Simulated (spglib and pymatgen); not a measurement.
Space group P4/mnc (No. 128); a = b = 7.428 Å, c = 11.081 Å, α = β = γ = 90.00°

```csv
atom,site,symmetry,x,y,z
Te,2a,4/m..,0.0000,0.0000,0.0000
Br,4e,4..,0.0000,0.0000,0.2316
Br,8h,m..,0.2053,0.2810,0.0000
```

**Question.** Do the factor-group analysis of the Γ-point phonons.

**Answer.** Point group 4/mmm, 14 atoms in the primitive cell, 42 modes. Γ = 3A1g + 3A2g + 2B1g + 2B2g + 4Eg + 3A1u + 3A2u + B1u + B2u + 8Eu. Acoustic: A2u + Eu. IR active: 2A2u + 7Eu. Raman active: 3A1g + 2B1g + 2B2g + 4Eg. Silent: 3A2g + 3A1u + B1u + B2u. (Labels as in phonopy's character tables, standard setting.)

**Question.** Can this crystal be polar, piezoelectric or chiral, and how many independent tensor components has it?

**Answer.** 
- Point group: 4/mmm
- Centre of inversion: yes
- Chiral (Sohncke) group: no
- Spontaneous polarisation: forbidden
- Dielectric tensor: 2 independent; non-zero ε11, ε22, ε33
- Piezoelectric tensor: all zero
- Elastic tensor: 6 independent; non-zero C11, C12, C13, C22, C23, C33, C44, C55, C66

(Cartesian frame: a along x, b in the xy plane; Voigt indices.)

Structure: Materials Project mp-1104734, relaxed with DFT. Worked out with spglib and pymatgen to 0.01 Å.
